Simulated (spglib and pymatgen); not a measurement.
**Tb$_{2}$In$_{3}$Cu in P3m1**

```cif
data_CuIn3Tb2
_chemical_formula_sum 'Tb2 In3 Cu1'
_space_group_name_H-M_alt 'P3m1'
_space_group_IT_number 156
_space_group_name_Hall 'P 3 -2"'
_cell_length_a 4.72026
_cell_length_b 4.72026
_cell_length_c 7.50473
_cell_angle_alpha 90.000
_cell_angle_beta 90.000
_cell_angle_gamma 120.000
loop_
_atom_site_label
_atom_site_type_symbol
_atom_site_symmetry_multiplicity
_atom_site_Wyckoff_symbol
_atom_site_fract_x
_atom_site_fract_y
_atom_site_fract_z
_atom_site_occupancy
Tb1 Tb 1 b 0.33333 0.66667 0.72526 1
Tb2 Tb 1 b 0.33333 0.66667 0.26339 1
In1 In 1 c 0.66667 0.33333 0.48512 1
In2 In 1 c 0.66667 0.33333 0.05273 1
In3 In 1 a 0.00000 0.00000 0.93283 1
Cu1 Cu 1 a 0.00000 0.00000 0.54066 1
```

Question: Do the factor-group analysis of the Γ-point phonons.

Answer: Point group 3m, 6 atoms in the primitive cell, 18 modes. Γ = 6A1 + 6E. Acoustic: A1 + E. IR active: 5A1 + 5E. Raman active: 5A1 + 5E. Silent: none. (Labels as in phonopy's character tables, standard setting.)

Question: Which tensor components does the point group allow?

Answer: 
* **Point group**: 3m
* **Centre of inversion**: no
* **Chiral (Sohncke) group**: no
* **Spontaneous polarisation**: allowed, components z
* **Dielectric tensor**: 2 independent; non-zero ε11, ε22, ε33
* **Piezoelectric tensor**: 4 independent; non-zero d15, d16, d21, d22, d24, d31, d32, d33
* **Elastic tensor**: 6 independent; non-zero C11, C12, C13, C14, C22, C23, C24, C33, C44, C55, C56, C66

(Cartesian frame: a along x, b in the xy plane; Voigt indices.)

Structure: Materials Project mp-1217750, relaxed with DFT. (spglib and pymatgen; tolerance 0.01 Å.)
